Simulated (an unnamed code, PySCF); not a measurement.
3-hydroxypropanenitrile (C₃H₅NO), SMILES N#CCCO.

Coordinates come from a PBE0-D3(BJ)/def2-SVP optimisation. The values are those of a single conformer.

Vertical ionisation energy (IE) and electron affinity (EA) in eV. Rows of orbital energies are one-electron estimates. Where ΔSCF, EOM or ADC give a negative EA the extra electron is unbound and the value depends on the basis.

```
level                                                                        IE     EA
------------------------------------------------------------------------  -----  -----
−ε(HOMO), −ε(LUMO), ωB97X/def2-TZVP (PySCF)                               11.13  -2.40
−ε(HOMO), −ε(LUMO), PBE/def2-TZVP (PySCF)                                  7.01   0.62
ΔSCF, CAM-B3LYP/def2-SVPD (unnamed code), final states of multiplicity 2 and 2  11.31  -1.33
ΔSCF, PBE/def2-SVPD (unnamed code), final states of multiplicity 2 and 2        10.54  -1.09
```

Question: What vertical singlet–triplet gap does ΔSCF give with CAM-B3LYP/def2-SVPD (unnamed code) and with PBE/def2-SVPD (unnamed code)? (The exact figures need the calculation; the answer reports its results.)

Answer: 6.56 and 6.43 eV (triplet above singlet where positive).
